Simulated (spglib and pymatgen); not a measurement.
A powder of CuNi₃S₈ is trigonal.

Simulated powder pattern, Mo Kα, λ = 0.71073 Å (kinematic, ideal powder, no thermal factors, no anomalous dispersion; the 18 strongest lines at most, above 1 %, up to 2θ = 45°):

```csv
2θ (°),I/Imax (%)
12.42,24
14.39,100
16.05,15
16.15,18
17.57,11
17.62,14
20.32,28
20.48,28
23.88,23
23.95,48
24.09,22
24.99,13
26.00,8.6
26.19,8.0
31.56,9.4
37.87,12
37.96,16
38.10,8.5
```

Assign Miller indices and find the cell.

Centring R, a = b = 8.0582 Å, c = 9.7552 Å, α = β = 90.00°, γ = 120.00°. Lines: 12.42° (0 2 -2 1), 14.39° (2 0 -2 2), 16.05° (3 -1 -2 1)+(2 1 -3 1), 16.15° (1 1 -2 3)+(2 -1 -1 3), 17.57° (3 0 -3 0), 17.62° (1 2 -3 2)+(3 -2 -1 2), 20.32° (2 2 -4 0), 20.48° (0 2 -2 4), 23.88° (4 0 -4 1), 23.95° (4 -2 -2 3)+(2 2 -4 3), 24.09° (2 0 -2 5), 24.99° (0 4 -4 2), 26.00° (3 2 -5 1), 26.19° (3 -2 -1 5)+(1 2 -3 5), 31.56° (2 4 -6 1)+(6 -4 -2 1), 37.87° (6 0 -6 3)+(0 6 -6 3), 37.96° (6 -2 -4 5)+(4 2 -6 5), 38.10° (4 0 -4 7). The structure behind the pattern has space group R-3, hexagonal axes (No. 148); the lines alone need not fix it.

Structure: Materials Project mp-1225702, relaxed with DFT. Worked out with spglib and pymatgen to 0.01 Å.
